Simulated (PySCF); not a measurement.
Al(AsH2)(F)(Me) (CH₅AlAsF), SMILES [CH3][Al]([F])[AsH2]. Atoms are numbered in the order given.

```xyz
9

Al    -0.9481     0.2787     0.2670
As     1.2919    -0.4524    -0.3538
H      1.7572    -0.3099     1.0970
H      1.6797     0.9885    -0.7014
F     -1.6167    -0.4872     1.5988
C     -2.0543     1.5779    -0.6721
H     -3.0524     1.1598    -0.8876
H     -1.6064     1.9150    -1.6205
H     -2.2108     2.4687    -0.0384
```
Charge 0, spin multiplicity 1.

Geometry optimised at B3LYP-D3(BJ)/def2-SVP. The structure was generated by enumeration; whether it is a known compound was not checked.

Calculation: ωB97X/def2-TZVP (PySCF).

The molecule is in vacuum.

- total energy: -2619.43333 hartree
- highest occupied level: -9.41 eV
- lowest empty level: 1.04 eV
- orbital gap: 10.45 eV
- dipole moment: 0.377 e·Å
- quadrupole, principal values (traceless, Buckingham form, about the centre of nuclear charge): -8.42, 1.70, 6.72 D·Å
- mean static polarisability: 69.2 bohr³ (10.26 Å³)
- polarisability, principal values: 57.9, 62.8, 87.1 bohr³
